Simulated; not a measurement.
# Transmission past a defect: armchair graphene nanoribbon (N = 6, H edges), Si in place of one C

Wanted: the relaxed defect and the transmission past it, beside the channels of the perfect wire.

Method: DFT PBE, plane waves, PAW; relaxation of a wire's period, in the first sound run; inputs show where later runs differ.

This is a report of a sequence of runs, with most program output left out.

**1. The structure**

The cell holds 16 atoms: 12 C and 4 H. Its edges and angles: a = 15.002 Å, b = 7.000 Å, c = 4.260 Å, α = 90.0°, β = 90.0°, γ = 90.0°. Vacuum lies along a and b. The structure's axis is c.

**2. The relaxed wire**

Band widths follow the bond lengths, so the wire is relaxed first. The atoms and the third cell vector are free; the box across stays fixed as vacuum. A Fermi-Dirac smearing is set since the result may be a metal. The pressure printed is a third of the stress's trace over the whole box, vacuum included; only the stress along the axis is relaxed.

input.yaml reads:

```yaml
crystal:
  lattice:
    - [15.002, 0.0, 0.0]
    - [0.0, 7.0, 0.0]
    - [0.0, 0.0, 4.26]
  atoms:
    - { symbol: C, position: [0.295070469, 0.5, 0.0] }
    - { symbol: C, position: [0.459016086, 0.5, 0.0] }
    - { symbol: C, position: [0.622961703, 0.5, 0.0] }
    - { symbol: C, position: [0.295070469, 0.5, 0.333333333] }
    - { symbol: C, position: [0.459016086, 0.5, 0.333333333] }
    - { symbol: C, position: [0.622961703, 0.5, 0.333333333] }
    - { symbol: H, position: [0.766702755, 0.5, 0.374413146] }
    - { symbol: H, position: [0.233302226, 0.5, 0.458920188] }
    - { symbol: C, position: [0.377043278, 0.5, 0.5] }
    - { symbol: C, position: [0.540988895, 0.5, 0.5] }
    - { symbol: C, position: [0.704934512, 0.5, 0.5] }
    - { symbol: C, position: [0.377043278, 0.5, 0.833333333] }
    - { symbol: C, position: [0.540988895, 0.5, 0.833333333] }
    - { symbol: C, position: [0.704934512, 0.5, 0.833333333] }
    - { symbol: H, position: [0.233302226, 0.5, 0.874413146] }
    - { symbol: H, position: [0.766702755, 0.5, 0.958920188] }
kpoints:
  mp_grid: { grid: [1, 1, 19] }
scf:
  occupations: { method: fermi_dirac, width: 0.05 }
hamiltonian:
  xc: pbe
relax:
  cell: { fix: [a, b, alpha, beta, gamma] }
  max_steps: 60
```

Started as:

```sh
$ dft run input.yaml --threads 4 --pin off --max-ram 16384MiB --backend cpu --events-out ev --progress --plain --runs-dir out
```

Elapsed: 17 s, on 4 threads of Arm Neoverse V1, shared host; peak memory 0.87 GiB.

The steps of the relaxation:

```csv
step,energy less that of the first step (eV),largest force component (eV/Å),pressure (GPa),volume (Å³)
1,0.0000,2.2187,0.41,447.36
2,-0.2095,0.5990,0.11,452.00
3,-0.2269,0.0816,0.07,452.64
4,-0.2271,0.0328,0.03,452.82
5,-0.2271,0.0034,0.03,452.80
6*,-0.2324,0.0028,0.05,452.80
```

Relaxation steps marked * repeat the geometry before them on a plane-wave basis chosen anew for their cell, so energy and pressure can jump there.

The run keeps the 8 symmetry operations that it works with, so distortions that break them were not tested.

```csv
cell as run,before,after,change
c (Å),4.260,4.312,+1.2 %
```

The atoms that moved most (Å, along periodic axes as changes of fractional coordinates times the final cell, across vacuum about the mean position):

```csv
atom,dx,dy,dz,length
H8,-0.006,0.000,-0.059,0.060
H16,0.006,0.000,-0.059,0.060
H15,-0.006,0.000,0.059,0.060
H7,0.006,0.000,0.059,0.060
C1,0.027,0.000,0.031,0.041
C11,-0.027,0.000,0.031,0.041
C4,0.027,0.000,-0.031,0.041
C14,-0.027,0.000,-0.031,0.041
```

This step gave:

```
cell length along the wire : 4.312 Å
```

The cell's length comes to 4.312 Å with spin left out.

**3. The wire at its relaxed period**

This step: DFT PBE, plane waves, PAW; channels and complex bands of a perfect wire.

At the relaxed period the Bloch states of the perfect wire are found at each energy: those that move forward count the open channels, and those that decay describe how a disturbance dies away inside the wire itself. An energy step of 0.035 eV is under the 0.039 eV that the program asks for its thermal average at 300 K.

input.yaml reads:

```yaml
crystal:
  lattice:
    - [15.002, 0.0, 0.0]
    - [0.0, 7.0, 0.0]
    - [0.0, 0.0, 4.3118171756]
  atoms:
    - { symbol: C, position: [0.296865116, 0.5, 0.007077224] }
    - { symbol: C, position: [0.458616958, 0.5, 0.000435019] }
    - { symbol: C, position: [0.623195498, 0.5, 0.998311204] }
    - { symbol: C, position: [0.296865116, 0.5, 0.326256109] }
    - { symbol: C, position: [0.458616958, 0.5, 0.332898314] }
    - { symbol: C, position: [0.623195498, 0.5, 0.33502213] }
    - { symbol: H, position: [0.767085672, 0.5, 0.38817803] }
    - { symbol: H, position: [0.232914328, 0.5, 0.445155303] }
    - { symbol: C, position: [0.376804502, 0.5, 0.498311204] }
    - { symbol: C, position: [0.541383042, 0.5, 0.500435019] }
    - { symbol: C, position: [0.703134884, 0.5, 0.507077224] }
    - { symbol: C, position: [0.376804502, 0.5, 0.83502213] }
    - { symbol: C, position: [0.541383042, 0.5, 0.832898314] }
    - { symbol: C, position: [0.703134884, 0.5, 0.826256109] }
    - { symbol: H, position: [0.232914328, 0.5, 0.88817803] }
    - { symbol: H, position: [0.767085672, 0.5, 0.945155303] }
kpoints:
  mp_grid: { grid: [1, 1, 19] }
scf:
  occupations: { method: fermi_dirac, width: 0.05 }
hamiltonian:
  xc: pbe
output:
  transmission:
    e_range: [-1.26, 1.26]
    de: 0.035
    kmesh: [1, 1]
    reduced_basis: true
    leads: [[0, 0]]
basis:
  ecutwfc: "350 eV"
```

Elapsed: 17 min, on 4 threads; peak memory 5.3 GiB.

Numbers from this step:

```
channels at the energy nearest the Fermi level, one spin        : 0
conductance of the lead as this run defines it                  : 9.37e-10 G₀
slowest decay in the lead at the energy nearest the Fermi level : 0.0857 Å⁻¹
band gap                                                        : 1.112 eV
```

Open channels of the lead, one spin against energy, zero at the Fermi level:

```csv
energy (eV),"open channels of the lead, one spin"
-1.190,1
-1.085,1
-1.015,1
-0.910,1
-0.805,1
-0.700,1
-0.595,1
-0.490,0
-0.385,0
-0.315,0
-0.210,0
-0.105,0
0.000,0
0.105,0
0.210,0
0.315,0
0.385,0
0.490,0
0.595,1
0.700,1
0.805,1
0.910,1
1.015,1
1.085,1
1.190,1
```

The slowest values at each energy, most degenerate partners merged, listed up to 1.5 1/Å. Im kz of the slowest decaying states against energy, zero at the Fermi level:

```csv
energy (eV),decay 1 (Å⁻¹),decay 2 (Å⁻¹),decay 3 (Å⁻¹),decay 4 (Å⁻¹)
-1.190,0.170,0.468,0.479,0.486
-1.085,0.178,0.473,0.486,0.495
-1.015,0.182,0.476,0.489,0.500
-0.910,0.188,0.480,0.495,0.506
-0.805,0.193,0.484,0.500,0.509
-0.700,0.197,0.487,0.505,0.511
-0.595,0.200,0.491,0.509,0.512
-0.490,0.0433,0.202,0.494,0.511
-0.385,0.0633,0.204,0.497,0.509
-0.315,0.0717,0.204,0.498,0.507
-0.210,0.0800,0.204,0.501,0.503
-0.105,0.0844,0.204,0.498,0.503
0.000,0.0857,0.202,0.492,0.505
0.105,0.0839,0.200,0.485,0.507
0.210,0.0789,0.197,0.477,0.509
0.315,0.0698,0.194,0.468,0.510
0.385,0.0607,0.191,0.461,0.511
0.490,0.0381,0.186,0.450,0.512
0.595,0.180,0.438,0.513,0.535
0.700,0.173,0.424,0.513,0.536
0.805,0.166,0.408,0.514,0.536
0.910,0.156,0.391,0.514,0.536
1.015,0.146,0.371,0.514,0.535
1.085,0.138,0.356,0.514,0.535
1.190,0.123,0.331,0.513,0.534
```

By hand: a barrier of this wire, of length L, would pass T ∝ exp(−2κL) at this energy; with κ = 0.0857 Å⁻¹ one decade takes ln 10 / (2κ) = 13.4 Å.

At the computed energy nearest the Fermi level there are 0 channels a spin, and the thermal average gives 9.4e-10 G₀; the gap is 1.11 eV.

**4. Relaxing the junction**

This step: DFT PBE, plane waves, PAW; relaxation of a junction in a wire, ends held.

System of this step: armchair graphene nanoribbon (N = 6, H edges), Si in place of one C. The cell holds 112 atoms: 83 C, 28 H and 1 Si. Its edges and angles: a = 15.002 Å, b = 7.000 Å, c = 30.183 Å, α = 90.0°, β = 90.0°, γ = 90.0°. Regions: held atoms, 64 atoms (48 C and 16 H); free atoms, 48 atoms (35 C, 12 H and 1 Si). Vacuum lies along a and b. The structure's axis is c.

48 atoms at the defect are free to relax, while 64 stay where the perfect wire has them, so that the ends still repeat as a lead. The cutoff is set under the files' recommended one to save time.

input.yaml reads:

```yaml
crystal:
  lattice:
    - [15.002, 0.0, 0.0]
    - [0.0, 7.0, 0.0]
    - [0.0, 0.0, 30.1827202293]
  atoms:
    - { symbol: C, position: [0.296865116, 0.5, 0.001011032] }
    - { symbol: C, position: [0.458616958, 0.5, 6.2146e-05] }
    - { symbol: C, position: [0.623195498, 0.5, 0.999758743] }
    - { symbol: C, position: [0.296865116, 0.5, 0.046608016] }
    - { symbol: C, position: [0.458616958, 0.5, 0.047556902] }
    - { symbol: C, position: [0.623195498, 0.5, 0.047860304] }
    - { symbol: H, position: [0.767085672, 0.5, 0.055454004] }
    - { symbol: H, position: [0.232914328, 0.5, 0.063593615] }
    - { symbol: C, position: [0.376804502, 0.5, 0.071187315] }
    - { symbol: C, position: [0.541383042, 0.5, 0.071490717] }
    - { symbol: C, position: [0.703134884, 0.5, 0.072439603] }
    - { symbol: C, position: [0.376804502, 0.5, 0.119288876] }
    - { symbol: C, position: [0.541383042, 0.5, 0.118985473] }
    - { symbol: C, position: [0.703134884, 0.5, 0.118036587] }
    - { symbol: H, position: [0.232914328, 0.5, 0.126882576] }
    - { symbol: H, position: [0.767085672, 0.5, 0.135022186] }
    - { symbol: C, position: [0.296865116, 0.5, 0.143868175] }
    - { symbol: C, position: [0.458616958, 0.5, 0.142919288] }
    - { symbol: C, position: [0.623195498, 0.5, 0.142615886] }
    - { symbol: C, position: [0.296865116, 0.5, 0.189465158] }
    - { symbol: C, position: [0.458616958, 0.5, 0.190414045] }
    - { symbol: C, position: [0.623195498, 0.5, 0.190717447] }
    - { symbol: H, position: [0.767085672, 0.5, 0.198311147] }
    - { symbol: H, position: [0.232914328, 0.5, 0.206450758] }
    - { symbol: C, position: [0.376804502, 0.5, 0.214044458] }
    - { symbol: C, position: [0.541383042, 0.5, 0.21434786] }
    - { symbol: C, position: [0.703134884, 0.5, 0.215296746] }
    - { symbol: C, position: [0.376804502, 0.5, 0.262146019] }
    - { symbol: C, position: [0.541383042, 0.5, 0.261842616] }
    - { symbol: C, position: [0.703134884, 0.5, 0.26089373] }
[... 76 atom lines left out ...]
    - { symbol: C, position: [0.703134884, 0.5, 0.929582461] }
    - { symbol: C, position: [0.376804502, 0.5, 0.976431733] }
    - { symbol: C, position: [0.541383042, 0.5, 0.976128331] }
    - { symbol: C, position: [0.703134884, 0.5, 0.975179444] }
    - { symbol: H, position: [0.232914328, 0.5, 0.984025433] }
    - { symbol: H, position: [0.767085672, 0.5, 0.992165043] }
magnetization:
  spin_polarized: true
kpoints:
  mp_grid: { grid: [1, 1, 1] }
scf:
  occupations: { method: fermi_dirac, width: 0.1 }
hamiltonian:
  xc: pbe
relax:
  constraints:
    - { sites: [0, 1, 2, 3, 4, 5, 6, 7, 8, 9, 10, 11, 12, 13, 14, 15, 16, 17, 18, 19, 20, 21, 22, 23, 24, 25, 26, 27, 28, 29, 30, 31, 80, 81, 82, 83, 84, 85, 86, 87, 88, 89, 90, 91, 92, 93, 94, 95, 96, 97, 98, 99, 100, 101, 102, 103, 104, 105, 106, 107, 108, 109, 110, 111] }
  f_tol: 0.06
  max_steps: 35
basis:
  ecutwfc: "350 eV"
```

The job ended after 6 min (4 threads; peak memory 3.9 GiB).

Relaxation path:

```csv
step,energy less that of the first step (eV),largest force component (eV/Å)
1,0.0000,13.2980
2,-3.4538,5.7967
3,-4.5003,1.1878
4,-4.5963,0.5076
5,-4.6662,0.3113
6,-4.6971,0.3097
7,-4.7228,0.1369
8,-4.7331,0.0872
9,-4.7368,0.0801
10,-4.7388,0.0462
11,-4.7403,0.0337
```

The atoms that moved most (Å):

```csv
atom,dx,dy,dz,length
C53,-0.004,0.949,0.211,0.972
Si50,-0.007,0.921,-0.041,0.922
C44,-0.231,0.859,-0.119,0.897
C45,0.185,0.787,-0.117,0.817
C57,-0.031,0.719,0.092,0.725
C58,0.025,0.698,0.081,0.703
C49,-0.126,0.662,0.016,0.675
C52,-0.020,0.661,0.036,0.663
```

Numbers from this step:

```yaml
energy_at_zero_smearing: -21900.8035 eV
```

The largest force component on a free atom ends at 0.034 eV/Å, under the limit of 0.06. Si ends nearest to C at 1.75 Å, C at 1.75 Å and C at 1.76 Å. 12 atoms of the wire itself, hydrogen apart, moved by over 0.45 Å, up to 0.97 Å.

(Part 1 of 2 ends here.)

[Logs are printed without paths, hosts, clocks, repeated set-up lines and the standing remarks that a program may print on its own settings, such as how far it seeks lower states.]

[Hosts, paths, dates, database ids (printed as entryN), source tags and the programs' standing remarks are cut or masked in the printed files.]
